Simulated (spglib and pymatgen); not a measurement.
## HoCrTeO6 structure problem

An unreduced description of a crystal follows.

```cif
data_Cr2Ho2O12Te2
_chemical_formula_sum 'Cr2 Ho2 O12 Te2'
_space_group_name_H-M_alt 'P 1'
_space_group_IT_number 1
_cell_length_a 8.99942
_cell_length_b 5.19582
_cell_length_c 11.03090
_cell_angle_alpha 76.378
_cell_angle_beta 65.926
_cell_angle_gamma 30.000
loop_
_space_group_symop_operation_xyz
  'x, y, z'
loop_
_atom_site_label
_atom_site_type_symbol
_atom_site_fract_x
_atom_site_fract_y
_atom_site_fract_z
_atom_site_occupancy
Cr1 Cr 0.42693 0.55982 0.59673 1
Cr2 Cr 0.59360 0.05982 0.09673 1
Ho1 Ho 0.01027 0.30982 0.34673 1
Ho2 Ho 0.51027 0.80982 0.84673 1
O1 O 0.79571 0.88781 0.20790 1
O2 O 0.51253 0.79752 0.20790 1
O3 O 0.28567 0.38781 0.70790 1
O4 O 0.01805 0.29200 0.98556 1
O5 O 0.36140 0.32212 0.98556 1
O6 O 0.50801 0.82212 0.48556 1
O7 O 0.13906 0.82764 0.20790 1
O8 O 0.22483 0.73183 0.48556 1
O9 O 0.88148 0.79200 0.48556 1
O10 O 0.65914 0.29752 0.70790 1
O11 O 0.00249 0.32764 0.70790 1
O12 O 0.73487 0.23183 0.98556 1
Te1 Te 0.09360 0.55982 0.59673 1
Te2 Te 0.92693 0.05982 0.09673 1
```

Q: What is the symmetry of this crystal? Give space group, standard cell and sites.

A: Trigonal, point group -3m, Pearson symbol hP18; the primitive cell holds 18 atoms. Sites, in one of the equivalent choices of origin:

Space group P-31c (No. 163); a = b = 5.196 Å, c = 9.731 Å, α = β = 90.00°, γ = 120.00°

```json
[
 {"atom": "Ho", "site": "2b", "symmetry": "-3..", "x": "0.0000", "y": "0.0000", "z": "0.0000"},
 {"atom": "Cr", "site": "2c", "symmetry": "3.2", "x": "0.3333", "y": "0.6667", "z": "0.2500"},
 {"atom": "Te", "site": "2d", "symmetry": "3.2", "x": "0.6667", "y": "0.3333", "z": "0.2500"},
 {"atom": "O", "site": "12i", "symmetry": "1", "x": "0.3634", "y": "0.0100", "z": "0.3612"}
]
```

The structure is the DFT-relaxed one (GGA, GGA+U or r2SCAN) of Materials Project entry mp-1105351. By spglib and pymatgen, symprec 0.01 Å.
